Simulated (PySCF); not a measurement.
Gas-phase reaction: GeI4 + 3 Ge3H8 ⇌ 2 GeI2 + 4 Ge2H6

Energies from PySCF, thermal terms from the rigid-rotor harmonic-oscillator model, ideal gas at 1 bar. † marks an energy on the PBE0/def2-TZVP geometry and frequencies; other levels use their own. MP2 freezes the core. All species are closed-shell singlets. B3LYP is the form with VWN-RPA correlation. I: scalar-relativistic def2 core potential, no spin-orbit coupling. Ge: all electrons, no relativistic terms. MP2 isn't extrapolated to the basis-set limit.

```json
[
 {"level": "B3LYP/def2-TZVP†", "ΔH°(298 K), kJ": "66"},
 {"level": "MP2/def2-TZVPP†", "ΔH°(298 K), kJ": "…"},
 {"level": "PBE/def2-SVP", "ΔH°(298 K), kJ": "…"},
 {"level": "PBE/def2-TZVP†", "ΔH°(298 K), kJ": "102"},
 {"level": "PBE0/def2-SVP†", "ΔH°(298 K), kJ": "…"},
 {"level": "PBE0/def2-TZVP", "ΔH°(298 K), kJ": "140"},
 {"level": "ωB97M-V/def2-TZVP†", "ΔH°(298 K), kJ": "146"}
]
```

Question: Fill in the missing entries.

Answer: 
- MP2/def2-TZVPP†, ΔH°(298 K), kJ: 217
- PBE/def2-SVP, ΔH°(298 K), kJ: 100
- PBE0/def2-SVP†, ΔH°(298 K), kJ: 138
